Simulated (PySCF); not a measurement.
Gas-phase reaction: SnCl₂ + 3 SnH₂Cl₂ → 2 SnCl₃ + 2 SnH₃Cl

Computed with PySCF (xtb for GFN2) and rigid-rotor harmonic-oscillator thermochemistry at 1 bar. † marks an energy on the PBE0/def2-TZVP geometry and frequencies; other levels use their own. MP2 freezes the core. Open shells (unrestricted): SnCl₃ (multiplicity 2); the rest are closed-shell singlets. GFN2 has no spin-polarisation term. Sn: scalar-relativistic def2 core potential, no spin-orbit coupling. SnH₂Cl₂, SnCl₃, SnH₃Cl: computed as isolated molecules; such fragments, hydroxides, amides, oligomers or adducts are transient or little studied in the gas. MP2 isn't extrapolated to the basis-set limit.

```
level              ΔH°(298 K), kJ
-----------------  --------------
GFN2-xTB                       90
HF/def2-TZVP†                 ___
M06-2X/def2-TZVP†             163
MP2/def2-SVP†                 ___
PBE/def2-SVP                  156
PBE/def2-TZVP†                ___
r2SCAN/def2-TZVP†             ___
LDA/def2-TZVP†                173
```

Question: Fill in the missing entries.

Answer: 
- HF/def2-TZVP†, ΔH°(298 K), kJ: 150
- MP2/def2-SVP†, ΔH°(298 K), kJ: 177
- PBE/def2-TZVP†, ΔH°(298 K), kJ: 164
- r2SCAN/def2-TZVP†, ΔH°(298 K), kJ: 161
